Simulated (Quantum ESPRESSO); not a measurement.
Field gradients of Rb2AlInF6 from the PAW reconstruction of the field gradient on a scalar-relativistic PBE ground state (a modified build of Quantum ESPRESSO, JTH datasets), 22.5 Ha, k-mesh 5×5×5 through Γ:

```
CELL_PARAMETERS angstrom
      0.00000     4.49583     4.49583
      4.49583     0.00000     4.49583
      4.49583     4.49583     0.00000
ATOMIC_POSITIONS crystal
  Rb 0.25000 0.25000 0.25000
  Rb 0.75000 0.75000 0.75000
  Al 0.00000 0.00000 0.00000
  In 0.50000 0.50000 0.50000
  F  0.20514 0.20514 0.79486
  F  0.79486 0.79486 0.20514
  F  0.79486 0.20514 0.20514
  F  0.20514 0.79486 0.79486
  F  0.20514 0.79486 0.20514
  F  0.79486 0.20514 0.79486
```
The cell comes from the Materials Project (a computed structure). It is Rb2AlInF6 in Fm-3m; whether this form has been observed was not checked. Stability against distortions was not tested.

Vzz is the sum of three terms, each taken along its main axis: the smooth valence density, the ions (nucleus and frozen core) with the augmentation charges of all other spheres, and the all-electron minus smooth density in the atom's own sphere. The split hangs on the datasets.  Cores are frozen. Against all-electron runs on small test molecules, this scheme's |Vzz| missed by −6 to +4 % (−29 % in KF) on F.

| site | smooth valence density | ions and other spheres | own sphere | Vzz (a.u.) |
|---|---|---|---|---|
| F (atoms 5, 6, 7, 8, 9, 10) | -0.104 | 0.233 | ? | ? |

Fill in the missing entries.


- F (atoms 5, 6, 7, 8, 9, 10), own sphere: 0.588
- F (atoms 5, 6, 7, 8, 9, 10), Vzz (a.u.): 0.718
